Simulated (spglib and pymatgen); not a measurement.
**LiSc(SiO$_{3}$)$_{2}$ in C2/c**

Space group C2/c (No. 15); a = 9.9489 Å, b = 9.0664 Å, c = 5.4137 Å, α = γ = 90.00°, β = 110.68°

```json
[
 {"atom": "Li", "site": "4e", "symmetry": "2", "x": "0.0000", "y": "0.2476", "z": "0.7500"},
 {"atom": "Sc", "site": "4e", "symmetry": "2", "x": "0.0000", "y": "0.1078", "z": "0.2500"},
 {"atom": "Si", "site": "8f", "symmetry": "1", "x": "0.2019", "y": "0.4134", "z": "0.2215"},
 {"atom": "O", "site": "8f", "symmetry": "1", "x": "0.3529", "y": "0.0039", "z": "0.5600"},
 {"atom": "O", "site": "8f", "symmetry": "1", "x": "0.1204", "y": "0.0849", "z": "0.6581"},
 {"atom": "O", "site": "8f", "symmetry": "1", "x": "0.1276", "y": "0.2523", "z": "0.1552"}
]
```

Problem. List all atoms of the conventional cell.

Solution. 40 atoms, in fractional coordinates:

```tsv
atom	x	y	z
Li	0.0000	0.2476	0.7500
Li	0.0000	0.7524	0.2500
Li	0.5000	0.2524	0.2500
Li	0.5000	0.7476	0.7500
Sc	0.0000	0.1078	0.2500
Sc	0.0000	0.8922	0.7500
Sc	0.5000	0.3922	0.7500
Sc	0.5000	0.6078	0.2500
Si	0.2019	0.4134	0.2215
Si	0.2019	0.5866	0.7215
Si	0.2981	0.0866	0.7785
Si	0.2981	0.9134	0.2785
Si	0.7019	0.0866	0.7215
Si	0.7019	0.9134	0.2215
Si	0.7981	0.4134	0.2785
Si	0.7981	0.5866	0.7785
O	0.1471	0.4961	0.4400
O	0.1471	0.5039	0.9400
O	0.3529	0.0039	0.5600
O	0.3529	0.9961	0.0600
O	0.6471	0.0039	0.9400
O	0.6471	0.9961	0.4400
O	0.8529	0.4961	0.0600
O	0.8529	0.5039	0.5600
O	0.1204	0.0849	0.6581
O	0.1204	0.9151	0.1581
O	0.3796	0.4151	0.3419
O	0.3796	0.5849	0.8419
O	0.6204	0.4151	0.1581
O	0.6204	0.5849	0.6581
O	0.8796	0.0849	0.8419
O	0.8796	0.9151	0.3419
O	0.1276	0.2523	0.1552
O	0.1276	0.7477	0.6552
O	0.3724	0.2477	0.8448
O	0.3724	0.7523	0.3448
O	0.6276	0.2477	0.6552
O	0.6276	0.7523	0.1552
O	0.8724	0.2523	0.3448
O	0.8724	0.7477	0.8448
```

Coordinates from mp-6553 of the Materials Project (computed, not measured). By spglib and pymatgen, symprec 0.01 Å.
